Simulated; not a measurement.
# Si on Mo(110): change of the work function, part 2 of 4

Wanted: Δφ(θ) for Si/Mo(110), starting from the hollow site.

Plane-wave DFT, PBE, built-in PAW.

So far, work function, upper face (eV): step 2 (the clean slab) 4.60.

### Step 3. The covered slab, k-mesh 4×4×1, coverage 0.111 ML

System of this step: Si/Mo(110). The cell holds 37 atoms: 36 Mo and 1 Si. Its edges and angles: a = 8.184 Å, b = 8.184 Å, c = 26.894 Å, α = 90.0°, β = 90.0°, γ = 70.5°. Vacuum lies along c.

The clean slab as it ended is repeated in the plane and the adsorbate is set on one face; the cell's size fixes the coverage, and the k-mesh shrinks with it to keep the sampling density about even. Adsorbate and upper layers relax, since the dipole depends on the height.

File input.yaml:

```yaml
crystal:
  lattice:
    - [6.6821590821, -4.725, 0.0]
    - [6.6821590821, 4.725, 0.0]
    - [0.0, 0.0, 26.8938600044]
  atoms:
    - { symbol: Mo, position: [0.0, 0.0, 0.3346488752] }
    - { symbol: Mo, position: [0.1666666667, 0.1666666667, 0.4174702463] }
    - { symbol: Mo, position: [0.0, 0.0, 0.5011183263] }
    - { symbol: Mo, position: [0.1666666667, 0.1666666667, 0.5809191337] }
    - { symbol: Mo, position: [0.0, 0.3333333333, 0.3346488752] }
    - { symbol: Mo, position: [0.1666666667, 0.5, 0.4174702463] }
    - { symbol: Mo, position: [0.0, 0.3333333333, 0.5011183263] }
    - { symbol: Mo, position: [0.1666666667, 0.5, 0.5809191337] }
    - { symbol: Mo, position: [0.0, 0.6666666667, 0.3346488752] }
    - { symbol: Mo, position: [0.1666666667, 0.8333333333, 0.4174702463] }
    - { symbol: Mo, position: [0.0, 0.6666666667, 0.5011183263] }
    - { symbol: Mo, position: [0.1666666667, 0.8333333333, 0.5809191337] }
    - { symbol: Mo, position: [0.3333333333, 0.0, 0.3346488752] }
    - { symbol: Mo, position: [0.5, 0.1666666667, 0.4174702463] }
    - { symbol: Mo, position: [0.3333333333, 0.0, 0.5011183263] }
    - { symbol: Mo, position: [0.5, 0.1666666667, 0.5809191337] }
    - { symbol: Mo, position: [0.3333333333, 0.3333333333, 0.3346488752] }
    - { symbol: Mo, position: [0.5, 0.5, 0.4174702463] }
    - { symbol: Mo, position: [0.3333333333, 0.3333333333, 0.5011183263] }
    - { symbol: Mo, position: [0.5, 0.5, 0.5809191337] }
    - { symbol: Mo, position: [0.3333333333, 0.6666666667, 0.3346488752] }
    - { symbol: Mo, position: [0.5, 0.8333333333, 0.4174702463] }
    - { symbol: Mo, position: [0.3333333333, 0.6666666667, 0.5011183263] }
    - { symbol: Mo, position: [0.5, 0.8333333333, 0.5809191337] }
    - { symbol: Mo, position: [0.6666666667, 0.0, 0.3346488752] }
    - { symbol: Mo, position: [0.8333333333, 0.1666666667, 0.4174702463] }
    - { symbol: Mo, position: [0.6666666667, 0.0, 0.5011183263] }
    - { symbol: Mo, position: [0.8333333333, 0.1666666667, 0.5809191337] }
    - { symbol: Mo, position: [0.6666666667, 0.3333333333, 0.3346488752] }
    - { symbol: Mo, position: [0.8333333333, 0.5, 0.4174702463] }
    - { symbol: Mo, position: [0.6666666667, 0.3333333333, 0.5011183263] }
    - { symbol: Mo, position: [0.8333333333, 0.5, 0.5809191337] }
    - { symbol: Mo, position: [0.6666666667, 0.6666666667, 0.3346488752] }
    - { symbol: Mo, position: [0.8333333333, 0.8333333333, 0.4174702463] }
    - { symbol: Mo, position: [0.6666666667, 0.6666666667, 0.5011183263] }
    - { symbol: Mo, position: [0.8333333333, 0.8333333333, 0.5809191337] }
    - { symbol: Si, position: [0.28, 0.28, 0.6653511248] }
kpoints:
  mp_grid: { grid: [4, 4, 1] }
hamiltonian:
  xc: pbe
scf:
  occupations: { method: fermi_dirac, width: 0.1 }
  convergence: { dr2_threshold: 1.0e-08 }
efield:
  axis: 3
  dipole_correction: true
  ramp_position: 0.97
  ramp_width: 0.06
relax:
  f_tol: 0.02
  max_steps: 60
  constraints:
    - { sites: [0, 1, 4, 5, 8, 9, 12, 13, 16, 17, 20, 21, 24, 25, 28, 29, 32, 33] }
output:
  write_potential: true
  write_density: true
  volumetric_format: npy
```

Launch:

```console
$ dft run input.yaml --threads 4 --pin off --max-ram 16384MiB --backend cpu --events-out ev --progress --plain --runs-dir out
```

Numbers of over 12 decimals in the logs are rounded to 6 here.

The log of the run:

```text
[...]
Crystal: 37 atoms, lattice volume = 1698.251 Å³
Basis set: ecut = 420 eV, 33233 PW (Γ), exchange–correlation on 120×120×360 points (8 copies of the dense FFT grid, shifted against one another)
Bands: 305, of which v1, the nominal top of the filled ones, is band 254 counted from 1 (253 counted from 0)
Symmetry: 2 space group operations
[...]
k-points: 7 of 16 (time reversal used)
[...]
SCF iter   1: F=—  HF=-179030.700436 eV  |F-HF|=—  |Δ(HF+E_count)|=         —  Δρ=3.62e-3  dr2=1.08e0  ethr=1.77e-3  p=0.053 e·Å  D=5.62e-3 V/Å  ΔV_dip=-0.15 eV  dr2_dipole=2.98e-1  V_vac-E_F(+/−)=4.71/4.86 eV  ⟨swp⟩=10.1  Hψ=10999  notcnv=0
[...]
SCF iter  10: F=-179030.676167 eV  HF=-179030.676167 eV  |F-HF|=8.15e-9  |Δ(HF+E_count)|=   2.81e-8  Δρ=3.06e-7  dr2=3.13e-9  ethr=1.97e-12  p=-0.039 e·Å  D=-4.21e-3 V/Å  ΔV_dip=0.11 eV  dr2_dipole=8.37e-11  V_vac-E_F(+/−)=4.79/4.67 eV  ⟨swp⟩=10.9  Hψ=15029  notcnv=0
SCF 1 converged in 10 iterations: F = -179030.676167 eV  dr2 = 3.13e-9
[...]
relax step   1: F+E_penalty+E_count = -179030.67616700 eV  Δ(F+E_penalty+E_count) = +0.000e0 eV  max|allowed force component| = 2.336e0 eV/Å  Δτ_max = 0.0000 Å  (10 SCF iters, accepted)
[...]
SCF iter   9: F=-179031.191871 eV  HF=-179031.191871 eV  |F-HF|=3.95e-8  |Δ(HF+E_count)|=   1.24e-7  Δρ=5.55e-7  dr2=7.59e-9  ethr=1.97e-12  p=-0.041 e·Å  D=-4.39e-3 V/Å  ΔV_dip=0.12 eV  dr2_dipole=1.16e-10  V_vac-E_F(+/−)=4.79/4.67 eV  ⟨swp⟩=11.1  Hψ=15901  notcnv=0
SCF 2 converged in 9 iterations: F = -179031.191871 eV  dr2 = 7.59e-9
[...]
relax step   2: F+E_penalty+E_count = -179031.19187127 eV  Δ(F+E_penalty+E_count) = -5.157e-1 eV  max|allowed force component| = 1.389e0 eV/Å  Δτ_max = 0.1949 Å  (9 SCF iters, accepted)
SCF iter   1: F=—  HF=-179031.460646 eV  |F-HF|=—  |Δ(HF+E_count)|=         —  Δρ=2.23e-3  dr2=3.62e-1  ethr=9.53e-4  p=-0.041 e·Å  D=-4.39e-3 V/Å  ΔV_dip=0.12 eV  dr2_dipole=5.22e-2  V_vac-E_F(+/−)=4.79/4.68 eV  ⟨swp⟩=5.1  Hψ=4003  notcnv=0
[...]
SCF iter   9: F=-179031.423765 eV  HF=-179031.423765 eV  |F-HF|=3.22e-8  |Δ(HF+E_count)|=   8.65e-8  Δρ=4.36e-7  dr2=5.61e-9  ethr=1.97e-12  p=-0.030 e·Å  D=-3.21e-3 V/Å  ΔV_dip=0.09 eV  dr2_dipole=6.53e-11  V_vac-E_F(+/−)=4.75/4.66 eV  ⟨swp⟩=10.7  Hψ=15723  notcnv=0
SCF 3 converged in 9 iterations: F = -179031.423765 eV  dr2 = 5.61e-9
relax step   3: F+E_penalty+E_count = -179031.42376501 eV  Δ(F+E_penalty+E_count) = -2.319e-1 eV  max|allowed force component| = 6.995e-1 eV/Å  Δτ_max = 0.1949 Å  (9 SCF iters, accepted)
[...]
relax step   4: F+E_penalty+E_count = -179031.56612321 eV  Δ(F+E_penalty+E_count) = -1.424e-1 eV  max|allowed force component| = 5.007e-1 eV/Å  Δτ_max = 0.1950 Å  (9 SCF iters, accepted)
[...]
relax step   5: F+E_penalty+E_count = -179031.64487586 eV  Δ(F+E_penalty+E_count) = -7.875e-2 eV  max|allowed force component| = 2.447e-1 eV/Å  Δτ_max = 0.2000 Å  (9 SCF iters, accepted)
[...]
relax step   6: F+E_penalty+E_count = -179031.66676316 eV  Δ(F+E_penalty+E_count) = -2.189e-2 eV  max|allowed force component| = 4.818e-2 eV/Å  Δτ_max = 0.1669 Å  (9 SCF iters, accepted)
SCF iter   1: F=—  HF=-179031.665602 eV  |F-HF|=—  |Δ(HF+E_count)|=         —  Δρ=1.93e-4  dr2=8.80e-4  ethr=1.18e-6  p=-0.020 e·Å  D=-2.13e-3 V/Å  ΔV_dip=0.06 eV  dr2_dipole=6.65e-6  V_vac-E_F(+/−)=4.72/4.66 eV  ⟨swp⟩=2.3  Hψ=3432  notcnv=0
[...]
SCF iter   7: F=-179031.667112 eV  HF=-179031.667112 eV  |F-HF|=4.80e-9  |Δ(HF+E_count)|=   2.93e-8  Δρ=2.18e-7  dr2=1.19e-9  ethr=1.97e-12  p=-0.020 e·Å  D=-2.18e-3 V/Å  ΔV_dip=0.06 eV  dr2_dipole=1.30e-11  V_vac-E_F(+/−)=4.72/4.66 eV  ⟨swp⟩=10.3  Hψ=13873  notcnv=0
SCF 7 converged in 7 iterations: F = -179031.667112 eV  dr2 = 1.19e-9
relax step   7: F+E_penalty+E_count = -179031.66711238 eV  Δ(F+E_penalty+E_count) = -3.492e-4 eV  max|allowed force component| = 9.037e-3 eV/Å  Δτ_max = 0.0057 Å  (7 SCF iters, accepted)
NSCF: frozen V_eff on 7 k-points
the search or the solves at the SCF's close seem to have found levels that the self-consistency loop had missed (the run counts 1). By its estimate they hold 1.25e-10 electrons. The energies and the density leave them out; if the run goes on with those levels, later outputs use occupations computed again with them
SCF converged after 7 iterations
Free energy (F): -179031.667112 eV
[...]
Internal energy: -179030.650972 eV  (E = F + TS)
E sigma→0 (E₀):  -179031.159042 eV
Entropy (-TS):   -1.016141 eV (-27.463 meV/atom)
Fermi energy:    4.058557 eV
Dipole field:    D = -0.002178 V/Å  (p = -0.020440 e·Å, saw-weighted, corrected)
Work function:   Φ+ = 4.7180 eV   Φ− = 4.6594 eV
[...]
--- Forces (eV/Å), atoms counted from 1 ---
  atom   1  Mo    -0.04240010     0.00000000     0.51592110
  atom   2  Mo     0.02644985     0.00000000    -0.45146718
  atom   3  Mo    -0.00104633     0.00000000    -0.00186291
  atom   4  Mo     0.00548050     0.00000000     0.00062523
  atom   5  Mo    -0.00632932    -0.01040451     0.51172565
  atom   6  Mo    -0.00012649    -0.00957895    -0.48345292
  atom   7  Mo    -0.00113476    -0.00012975     0.00133859
  atom   8  Mo     0.00213136    -0.00088314     0.00217620
  atom   9  Mo    -0.00003390    -0.03833983     0.48353406
  atom  10  Mo     0.06664956    -0.03698240    -0.55721503
  atom  11  Mo     0.00067248    -0.00286608     0.00175469
  atom  12  Mo     0.00424339    -0.00578859     0.00107484
  atom  13  Mo    -0.00632932     0.01040451     0.51172565
  atom  14  Mo    -0.00012649     0.00957895    -0.48345292
  atom  15  Mo    -0.00113476     0.00012975     0.00133859
  atom  16  Mo     0.00213136     0.00088314     0.00217620
  atom  17  Mo     0.00002537     0.00000000     0.50469467
  atom  18  Mo    -0.02664298     0.00000000    -0.44987103
  atom  19  Mo     0.00286912     0.00000000     0.00339876
  atom  20  Mo    -0.00748203     0.00000000     0.00153359
  atom  21  Mo     0.00645883    -0.01006848     0.51179439
  atom  22  Mo    -0.06676195     0.03587428    -0.55689072
  atom  23  Mo    -0.00134953     0.00312611     0.00048269
  atom  24  Mo    -0.00398327     0.00005746     0.00085282
  atom  25  Mo    -0.00003390     0.03833983     0.48353406
  atom  26  Mo     0.06664956     0.03698240    -0.55721503
  atom  27  Mo     0.00067248     0.00286608     0.00175469
  atom  28  Mo     0.00424339     0.00578859     0.00107484
  atom  29  Mo     0.00645883     0.01006848     0.51179439
  atom  30  Mo    -0.06676195    -0.03587428    -0.55689072
  atom  31  Mo    -0.00134953    -0.00312611     0.00048269
  atom  32  Mo    -0.00398327    -0.00005746     0.00085282
  atom  33  Mo     0.04223846     0.00000000     0.51599679
  atom  34  Mo    -0.00030376     0.00000000    -0.45442622
  atom  35  Mo     0.00130130     0.00000000    -0.00365498
  atom  36  Mo    -0.00277561     0.00000000    -0.00903747
  atom  37  Si     0.00140078     0.00000000    -0.00620391
  max |Σ_I F_I| component: 1.26e-5 eV/Å
--- Band table (eV; the first three rows and the last of 7) ---
  k-point 0: bands = [... 250 lower, 3.8335, 4.0881, 4.2131, 4.2773, 4.3712, 4.3822, 4.3934, 4.4759, ... 47 higher]
  k-point 1: bands = [... 250 lower, 3.9793, 4.0034, 4.1285, 4.2280, 4.2801, 4.3600, 4.4279, 4.4976, ... 47 higher]
  k-point 2: bands = [... 250 lower, 3.8745, 4.0086, 4.0604, 4.1144, 4.1412, 4.1822, 4.3333, 4.3514, ... 47 higher]
  k-point 6: bands = [... 250 lower, 3.5042, 3.5858, 3.5985, 3.6271, 3.6552, 3.6589, 3.8635, 3.8774, ... 47 higher]
--- Relaxed structure (7 steps of the walk, 7 accepted, 0 SCFs on fresh bases) ---
  F+E_penalty+E_count = -179031.66711238 eV   max|allowed force component| = 9.037e-3 eV/Å
  atoms:
    - { symbol: Mo, position: [0.0, 0.0, 0.334649] }
    - { symbol: Mo, position: [0.1666666667, 0.1666666667, 0.4174702463] }
    - { symbol: Mo, position: [0.00141918, 0.00141918, 0.501607] }
    - { symbol: Mo, position: [0.170116, 0.170116, 0.584186] }
    - { symbol: Mo, position: [2.7755575615628914e-17, 0.333333, 0.334649] }
    - { symbol: Mo, position: [0.166667, 0.5, 0.4174702463] }
    - { symbol: Mo, position: [-0.000711134, 0.334198, 0.501235] }
    - { symbol: Mo, position: [0.158346, 0.508294, 0.581125] }
    - { symbol: Mo, position: [0.0, 0.6666666667, 0.334649] }
    - { symbol: Mo, position: [0.166667, 0.8333333333, 0.4174702463] }
    - { symbol: Mo, position: [-0.00181112, 0.668474, 0.500384] }
    - { symbol: Mo, position: [0.168232, 0.836500, 0.581140] }
    - { symbol: Mo, position: [0.333333, 2.7755575615628914e-17, 0.334649] }
    - { symbol: Mo, position: [0.5, 0.166667, 0.4174702463] }
    - { symbol: Mo, position: [0.334198, -0.000711134, 0.501235] }
    - { symbol: Mo, position: [0.508294, 0.158346, 0.581125] }
    - { symbol: Mo, position: [0.333333, 0.333333, 0.334649] }
    - { symbol: Mo, position: [0.5, 0.5, 0.4174702463] }
    - { symbol: Mo, position: [0.333312, 0.333312, 0.500879] }
    - { symbol: Mo, position: [0.496548, 0.496548, 0.584181] }
    - { symbol: Mo, position: [0.3333333333, 0.666667, 0.334649] }
    - { symbol: Mo, position: [0.500000, 0.833333, 0.4174702463] }
    - { symbol: Mo, position: [0.332501, 0.667350, 0.501240] }
    - { symbol: Mo, position: [0.498357, 0.830224, 0.581144] }
    - { symbol: Mo, position: [0.6666666667, 0.0, 0.334649] }
    - { symbol: Mo, position: [0.8333333333, 0.166667, 0.4174702463] }
    - { symbol: Mo, position: [0.668474, -0.00181112, 0.500384] }
    - { symbol: Mo, position: [0.836500, 0.168232, 0.581140] }
    - { symbol: Mo, position: [0.666667, 0.3333333333, 0.334649] }
    - { symbol: Mo, position: [0.833333, 0.500000, 0.4174702463] }
    - { symbol: Mo, position: [0.667350, 0.332501, 0.501240] }
    - { symbol: Mo, position: [0.830224, 0.498357, 0.581144] }
    - { symbol: Mo, position: [0.6666666667, 0.6666666667, 0.334649] }
    - { symbol: Mo, position: [0.8333333333, 0.8333333333, 0.4174702463] }
    - { symbol: Mo, position: [0.665247, 0.665247, 0.501618] }
    - { symbol: Mo, position: [0.833356, 0.833356, 0.579763] }
    - { symbol: Si, position: [0.333273, 0.333273, 0.648003] }
```

Run time: 20 min. Hardware: 4 threads of Arm Neoverse V1, shared host; peak memory 9.4 GiB.

The steps of the relaxation:

```tsv
step	energy less that of the first step (eV)	largest force component (eV/Å)
1	0.0000	2.3357
2	-0.5157	1.3893
3	-0.7476	0.6995
4	-0.8900	0.5007
5	-0.9687	0.2447
6	-0.9906	0.0482
7	-0.9909	0.0090
```

Forces are held to the 2 operations that the run works with; a distortion that breaks them can't arise in this run.

The atoms that moved most (Å):

```tsv
atom	dx	dy	dz	length
Si37	0.712	0.000	-0.467	0.851
Mo4	0.046	0.000	0.088	0.099
Mo20	-0.046	0.000	0.088	0.099
Mo16	0.000	-0.079	0.006	0.079
Mo8	0.000	0.079	0.006	0.079
Mo24	-0.032	-0.007	0.006	0.033
Mo32	-0.032	0.007	0.006	0.033
Mo28	0.032	-0.008	0.006	0.033
```

The relaxed structure:

```
Mo Si
1.0
     6.68216   -4.72500    0.00000
     6.68216    4.72500    0.00000
     0.00000    0.00000   26.89386
Mo Si
36 1
Cartesian
  0.0000 0.0000 9.0000
  2.2274 0.0000 11.2274
  0.0190 0.0000 13.4901
  2.2735 0.0000 15.7110
  2.2274 1.5750 9.0000
  4.4548 1.5750 11.2274
  2.2284 1.5824 13.4801
  4.4546 1.6535 15.6287
  4.4548 3.1500 9.0000
  6.6822 3.1500 11.2274
  4.4548 3.1671 13.4572
  6.7138 3.1576 15.6291
  2.2274 -1.5750 9.0000
  4.4548 -1.5750 11.2274
  2.2284 -1.5824 13.4801
  4.4546 -1.6535 15.6287
  4.4548 0.0000 9.0000
  6.6822 0.0000 11.2274
  4.4545 0.0000 13.4706
  6.6360 0.0000 15.7109
  6.6822 1.5750 9.0000
  8.9095 1.5750 11.2274
  6.6812 1.5822 13.4803
  8.8778 1.5681 15.6292
  4.4548 -3.1500 9.0000
  6.6822 -3.1500 11.2274
  4.4548 -3.1671 13.4572
  6.7138 -3.1576 15.6291
  6.6822 -1.5750 9.0000
  8.9095 -1.5750 11.2274
  6.6812 -1.5822 13.4803
  8.8778 -1.5681 15.6292
  8.9095 0.0000 9.0000
  11.1369 0.0000 11.2274
  8.8906 0.0000 13.4904
  11.1372 0.0000 15.5921
  4.4540 0.0000 17.4273
```

This step gave:

| Property | Result |
| --- | --- |
| energy at zero smearing | -179031.1590 eV |
| work function, upper face | 4.718 eV |
| work function, lower face | 4.659 eV |
| dipole along the normal | -0.02044 e·Å |
| step between the vacuum levels | 0.05857 eV |

Running mean over 2.227 Å of the planar mean; the ramp of the sawtooth is left out. The electron's electrostatic potential energy less the Fermi level by z:

z (Å), electron's electrostatic potential energy less the Fermi level (eV) and a bar from the least value:
```
        4        4.7 ##############################
        5        4.6 ##############################
        6        4.5 ##############################
        7        3.2 ###########################
        8       -6.0 ############
        9      -12.4 #
       10      -12.7 #
       11      -12.9 #
       12      -12.7 #
       13      -12.8 #
       14      -13.2 
       15      -13.2 
       16      -11.9 ##
       17       -2.7 ##################
       18        3.0 ###########################
       19        4.4 #############################
       20        4.7 ##############################
       21        4.7 ##############################
       22        4.7 ##############################
       23        4.7 ##############################
```

The relaxation took 7 steps and lowered the energy by 0.99 eV; the largest force on the free atoms ends at 0.0090 eV/Å.

The covered face has 4.72 eV, +0.12 eV against the clean one; the bare back face has moved by -0.04 eV, a measure of how thin the slab is.

(Continued in part 3 of 4.)

[Logs are printed without paths, hosts, clocks, repeated set-up lines and the standing remarks that a program may print on its own settings, such as how far it seeks lower states.]

[Hosts, paths, dates, database ids (printed as entryN), source tags and the programs' standing remarks are cut or masked in the printed files.]

[Maps of the electrostatic potential energy from the program leave out the sawtooth potential of an applied field or a dipole correction, so their vacuum need not be flat; planar profiles and work functions include it.]
